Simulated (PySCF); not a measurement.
Isomers of C2H5NO. All species are isolated molecules in the gas phase. One relaxed conformer stands for each flexible species; it need not be the lowest. Strings in code marks are SMILES.

The T1 excitation (TDA) from two functionals at the same geometries (B3LYP-D3(BJ)/def2-TZVP), both in PySCF: PBE-D3(BJ)/def2-TZVP and B3LYP-D3(BJ)/def2-TZVP. B3LYP has the VWN-RPA correlation part, as in Gaussian. Excitations are Tamm–Dancoff values on a coarser integration grid. The basis has no diffuse functions, so Rydberg states are missing or too high.

```json
[
 {"species": "`NC(C)=O`", "B3LYP-D3(BJ)/def2-TZVP (eV)": "5.18"},
 {"species": "`C=C(N)O`", "B3LYP-D3(BJ)/def2-TZVP (eV)": "4.42"},
 {"species": "`[H]/N=C\\OC` (C–O–C–N torsion 0°)", "B3LYP-D3(BJ)/def2-TZVP (eV)": "5.32"},
 {"species": "`N(=C/CO)/[H]` (N–C–C–O torsion -4°, C–C–O–H torsion -74°)", "B3LYP-D3(BJ)/def2-TZVP (eV)": "4.56"}
]
```

**Question.** What does PBE-D3(BJ)/def2-TZVP give for each?

**Answer.** 
- `NC(C)=O`: 4.97
- `C=C(N)O`: 4.40
- `[H]/N=C\OC` (C–O–C–N torsion 0°): 5.31
- `N(=C/CO)/[H]` (N–C–C–O torsion -4°, C–C–O–H torsion -74°): 4.36
Over these rows, drawn at random from the members with no instability flagged (it was tested for open shells, ions and some series alone), PBE minus B3LYP-D3(BJ): mean -0.11 eV, from -0.21 eV to -0.01 eV.
